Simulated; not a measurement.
**GeS structure problem**

Space group Pm-3m (No. 221); a = b = c = 3.330 Å, α = β = γ = 90.00°

```tsv
atom	site	symmetry	x	y	z
Ge	1a	m-3m	0.0000	0.0000	0.0000
S	1b	m-3m	0.5000	0.5000	0.5000
```

Problem. Which lines does a powder of this crystal give with Fe Kα radiation (λ = 1.93735 Å)?

Solution. Simulated powder pattern, Fe Kα, λ = 1.93735 Å (kinematic, ideal powder, no thermal factors, no anomalous dispersion; the 30 strongest lines at most, above 1 %, up to 2θ = 90°):

```json
[
 {"2θ (°)": "33.82", "I/Imax (%)": "19", "hkl": "(100)"},
 {"2θ (°)": "48.58", "I/Imax (%)": "100", "hkl": "(110)"},
 {"2θ (°)": "60.50", "I/Imax (%)": "5.9", "hkl": "(111)"},
 {"2θ (°)": "71.14", "I/Imax (%)": "16", "hkl": "(200)"},
 {"2θ (°)": "81.14", "I/Imax (%)": "8.3", "hkl": "(210)"}
]
```

Cell and atoms are relaxed ones (PBE, not spin-polarised, no dispersion term). This is a model phase: the elements were set into a structure type, and it need not exist. (spglib and pymatgen; tolerance 0.01 Å.)
